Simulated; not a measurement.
An input for the program (GaSb (F-43m)):

```yaml
crystal:
  lattice:
    - [0.0, 3.059, 3.059]
    - [3.059, 0.0, 3.059]
    - [3.059, 3.059, 0.0]
  atoms:
    - { symbol: Ga, position: [0.0, 0.0, 0.0] }
    - { symbol: Sb, position: [0.25, 0.25, 0.25] }
kpoints:
  mp_grid: { grid: [6, 6, 6] }
hamiltonian:
  xc: r2scan
  hubbard:
    projectors: ortho-atomic
    sites: [{ species: Ga, l: d, u_eff: 8.0 }]
  pseudopotentials: { kind: paw, paw: { folder: soft_1 } }
scf:
  occupations: { method: fixed }
gw:
  n_empty_bands: 238
  ecut_chi: 150.0
  qp_bands: [v2, c2]
  qp_kpoints: band_edges
  screening: { model: contour_deformation }
```

The database entry behind the starting cell differs from later determinations by our own check (about 0.4 % long), so it need not match the best structure at ambient conditions.

```sh
dft run input.yaml --threads 3 --pin off --max-ram 92160MiB --backend cuda --events-out ev --progress --plain --runs-dir out --devices 1 --max-vram 13GiB
```

**Question.** Estimate wall time and host memory on 1 × NVIDIA H100 80GB HBM3 (shared by 6 runs) with 3 threads of AMD EPYC 7R13 (Zen 3), shared host.

It took 35 s; on shared hardware allow 18 s to 71 s. Peak host memory was 1.4 GiB. The sizes that set the cost: 1459 plane waves a state, 16 irreducible k points, 252 bands summed, 259 plane waves in the screening and 7 SCF cycles.

The screening grows as filled bands × empty bands × pairs of k points, times the square of the screening basis for the matrix.

[Paths, hosts, dates, memory and timing lines, banners, echoed tables and standing remarks are left out of the program output.]

[Logs are printed without paths, hosts, clocks, repeated set-up lines and the standing remarks that a program may print on its own settings, such as how far it seeks lower states.]

[Runs of the session that timed out or met a known fault of the program may be left out.]

[Cells called generated may have been cut or substituted from an entry of the Crystallography Open Database or the Materials Project.]

[Hosts, paths, dates, database ids (printed as entryN), source tags and the programs' standing remarks are cut or masked in the printed files.]
